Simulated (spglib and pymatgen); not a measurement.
Li₂MnO₂: one structure

```
Li2MnO2
1.0
    3.17351     0.00000     0.00000
   -1.58675     2.74834     0.00000
    0.00000     0.00000     5.23352
Li Mn O
2 1 2
Direct
  0.66667   0.33333   0.36859
  0.33333   0.66667   0.63141
  0.00000   0.00000   0.00000
  0.33333   0.66667   0.24722
  0.66667   0.33333   0.75278
```

**Question.** Give the reciprocal lattice vectors (with 2π) and the volume of the Brillouin zone.

**Answer.** rows in 1/Å:
```
1.9799  1.1431  0.0000
0.0000  2.2862  0.0000
0.0000  0.0000  1.2006
```

Zone volume 5.434 Å⁻³.

**Question.** Reduce the Γ-centred 12×12×7 Monkhorst–Pack mesh by symmetry and time reversal: how many points are left?

**Answer.** 112 of 1008.

**Question.** Which high-symmetry points and path would a band plot use?

**Answer.** Several could match; the one computed here: the path of Hinuma et al. (seekpath, lattice type hP2): Γ–M, M–K, K–Γ, Γ–A, A–L, L–H, H–A, L–M, H–K.

| point | k1 | k2 | k3 |
|---|---|---|---|
| Γ | 0.0000 | 0.0000 | 0.0000 |
| M | 0.5000 | 0.0000 | 0.0000 |
| K | 0.3333 | 0.3333 | 0.0000 |
| A | 0.0000 | 0.0000 | 0.5000 |
| L | 0.5000 | 0.0000 | 0.5000 |
| H | 0.3333 | 0.3333 | 0.5000 |

Coordinates from mp-19279 of the Materials Project (computed, not measured). Worked out with spglib and pymatgen to 0.01 Å.
